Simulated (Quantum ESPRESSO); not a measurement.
# Magnetic state of LaBRh3 from several starts

Does LaBRh3 prefer parallel or opposed moments, or none?

Method: PBE; plane waves with GBRV 1.5 PBE potentials, no spin-orbit coupling, in Quantum ESPRESSO 7.5.

Most raw output is cut from this account.

### 1. Set-up

It takes space group Pm-3m (No. 221, cubic). Conventional cell: a = 4.242 Å, b = 4.242 Å, c = 4.242 Å, α = 90.00°, β = 90.00°, γ = 90.00°. Nearest to La lie 12 Rh at 3.00 Å and 8 B at 3.67 Å. Nearest to B lie 6 Rh at 2.12 Å and 8 La at 3.67 Å. Nearest to Rh lie 2 B at 2.12 Å and 8 Rh at 3.00 Å and 4 La at 3.00 Å. Farther neighbours are not listed.

The cell comes from the Crystallography Open Database.

### 2. Run 1 (ferro +++)

The signs are those of the starting moments on the seeded atoms, the atoms that are given a moment.

Input file pw.in:

```
&CONTROL
  calculation = 'scf'
  prefix = 'pwscf'
  outdir = './tmp'
  pseudo_dir = './pseudo'
  disk_io = 'nowf'
/
&SYSTEM
  ibrav = 0
  nat = 5
  ntyp = 3
  ecutwfc = 40
  ecutrho = 280
  nbnd = 41
  occupations = 'smearing'
  smearing = 'fd'
  degauss = 0.00183747
  nspin = 2
  starting_magnetization(1) = 0
  starting_magnetization(2) = 0
  starting_magnetization(3) = 0.0667
/
&ELECTRONS
  conv_thr = 1d-08
  electron_maxstep = 150
  mixing_beta = 0.3
/
ATOMIC_SPECIES
La    138.9055 la_pbe_v1.uspp.F.UPF
B      10.8100 b_pbe_v1.4.uspp.F.UPF
Rh    102.9055 rh_pbe_v1.4.uspp.F.UPF
CELL_PARAMETERS bohr
   8.0162182207    0.0000000000    0.0000000000
   0.0000000000    8.0162182207    0.0000000000
   0.0000000000    0.0000000000    8.0162182207
ATOMIC_POSITIONS crystal
La      0.0000000000    0.0000000000    0.0000000000
B       0.5000000000    0.5000000000    0.5000000000
Rh      0.0000000000    0.5000000000    0.5000000000
Rh      0.5000000000    0.0000000000    0.5000000000
Rh      0.5000000000    0.5000000000    0.0000000000
K_POINTS automatic
6 6 6 0 0 0
```

Launch:

```console
$ OMP_NUM_THREADS=1 mpirun -n 2 pw.x -nk 2 -in pw.in > pw.out
```

It took 64 s on 2 MPI ranks of Arm Neoverse V2, shared host; peak memory 0.58 GiB; 2.1 min of CPU time.

Spin moment in the atom's sphere by atom:

```csv
atom,spin moment in the atom's sphere (μB)
La1,0.0003
B2,0.0003
Rh3,-0.0024
Rh4,-0.0024
Rh5,-0.0024
```

Numbers from this step:

| Item | Value |
| --- | --- |
| smearing term TS | 0.009088 eV |
| magnetization | -0.007 μB |
| absolute magnetization | 0.01 μB |
| final state | non-magnetic |

### 3. Run 2 (ferri ++−)

Changes to pw.in since step 2:

```diff
@@ -10,6 +10,6 @@
   nat = 5
-  ntyp = 3
+  ntyp = 4
   ecutwfc = 40
   ecutrho = 280
-  nbnd = 41
+  nbnd = 40
   occupations = 'smearing'
@@ -21,2 +21,3 @@
   starting_magnetization(3) = 0.0667
+  starting_magnetization(4) = -0.0667
 /
@@ -30,3 +31,4 @@
 B      10.8100 b_pbe_v1.4.uspp.F.UPF
-Rh    102.9055 rh_pbe_v1.4.uspp.F.UPF
+Rh1   102.9055 rh_pbe_v1.4.uspp.F.UPF
+Rh2   102.9055 rh_pbe_v1.4.uspp.F.UPF
 CELL_PARAMETERS bohr
@@ -38,5 +40,5 @@
 B       0.5000000000    0.5000000000    0.5000000000
-Rh      0.0000000000    0.5000000000    0.5000000000
-Rh      0.5000000000    0.0000000000    0.5000000000
-Rh      0.5000000000    0.5000000000    0.0000000000
+Rh1     0.0000000000    0.5000000000    0.5000000000
+Rh1     0.5000000000    0.0000000000    0.5000000000
+Rh2     0.5000000000    0.5000000000    0.0000000000
 K_POINTS automatic
```

Elapsed: 2.1 min, on 2 MPI ranks; peak memory 0.65 GiB.

Spin moment in the atom's sphere by atom:

```csv
atom,spin moment in the atom's sphere (μB)
La1,-0.0001
B2,0.0000
Rh3,0.0004
Rh4,0.0004
Rh5,0.0004
```

This step gave:

```yaml
smearing_term_ts: 0.009090 eV
magnetization: 0 μB
absolute_magnetization: 0 μB
final_state: non-magnetic
```

### 4. Run 3 (no spin polarisation)

Input file pw.in:

```
&CONTROL
  calculation = 'scf'
  prefix = 'pwscf'
  outdir = './tmp'
  pseudo_dir = './pseudo'
  disk_io = 'nowf'
/
&SYSTEM
  ibrav = 0
  nat = 5
  ntyp = 3
  ecutwfc = 40
  ecutrho = 280
  nbnd = 39
  occupations = 'smearing'
  smearing = 'fd'
  degauss = 0.00183747
/
&ELECTRONS
  conv_thr = 1d-08
  electron_maxstep = 150
  mixing_beta = 0.3
/
ATOMIC_SPECIES
La    138.9055 la_pbe_v1.uspp.F.UPF
B      10.8100 b_pbe_v1.4.uspp.F.UPF
Rh    102.9055 rh_pbe_v1.4.uspp.F.UPF
CELL_PARAMETERS bohr
   8.0162182207    0.0000000000    0.0000000000
   0.0000000000    8.0162182207    0.0000000000
   0.0000000000    0.0000000000    8.0162182207
ATOMIC_POSITIONS crystal
La      0.0000000000    0.0000000000    0.0000000000
B       0.5000000000    0.5000000000    0.5000000000
Rh      0.0000000000    0.5000000000    0.5000000000
Rh      0.5000000000    0.0000000000    0.5000000000
Rh      0.5000000000    0.5000000000    0.0000000000
K_POINTS automatic
6 6 6 0 0 0
```

Elapsed: 29 s, on 2 MPI ranks; peak memory 0.51 GiB.

This step gave:

- smearing term TS: 0.009090 eV
- final state: non-magnetic (no spin polarisation)

### 5. The states side by side

An order is kept where moments of 0.15 μB or more survive with the typed signs; meshes match where a doubled cell samples the same k points as the first cell.

Orders:

```csv
start,final state,typed order kept,energy over the lowest (meV a seeded atom),largest site moment (μB),net moment (μB a cell of the first run),mesh matched,CPU time (s)
ferro +++,non-magnetic,no,0.03359,0.00241,0.00721,yes,126.9
ferri ++-,non-magnetic,no,0.03333,0,0.001216,yes,251.6
no spin polarisation,non-magnetic,-,0,0,0,yes,58.3
```

### 6. Results

| Property | Result |
| --- | --- |
| lowest state found | non-magnetic (from ferro +++, ferri ++- and no spin polarisation) |
| largest site moment | 0 μB |

In words: The lowest state carries no moment, and no start kept one. This is the lowest of 3 collinear or spinless starts, no proof of the ground state.

[Logs and program files are shortened in this print: banners, set-up blocks, solver, clock and traceback lines can be left out without a mark of their own.]

[Logs are printed without paths, hosts, clocks, repeated set-up lines and the standing remarks that a program may print on its own settings, such as how far it seeks lower states.]

[Hosts, paths, dates, database ids (printed as entryN), source tags and the programs' standing remarks are cut or masked in the printed files.]

[Where a cell is said to come from a database of computed structures, the database is the Materials Project.]
